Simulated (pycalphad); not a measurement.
Effect of Ta content in Ti-Ta

CALPHAD calculation (pycalphad, COST 507 light-alloy database (1999)), 1 atm. The data set is of 1999 and partly superseded. Phase fractions are per mole of atoms. Kinetics are ignored, which matters at the lower temperatures.

| alloy | liquidus (K) | first solid | solidus (K) | phases at 500 K |
|---|---|---|---|---|
| Ti-2.231Ta (wt.%) | 1949 | BCC_A2 | 1946 | HCP_A3 1.00, BCC_A2 under 0.01 |
| Ti-4.39Ta (wt.%) | 1957 | BCC_A2 | 1951 | HCP_A3 0.99, BCC_A2 0.01 |
| Ti-12.37Ta (wt.%) | 1987 | BCC_A2 | 1970 | HCP_A3 0.97, BCC_A2 0.03 |
| Ti-16.01Ta (wt.%) | 2002 | BCC_A2 | 1979 | HCP_A3 0.95, BCC_A2 0.05 |

BCC_A2 is bcc; HCP_A3 is hcp.
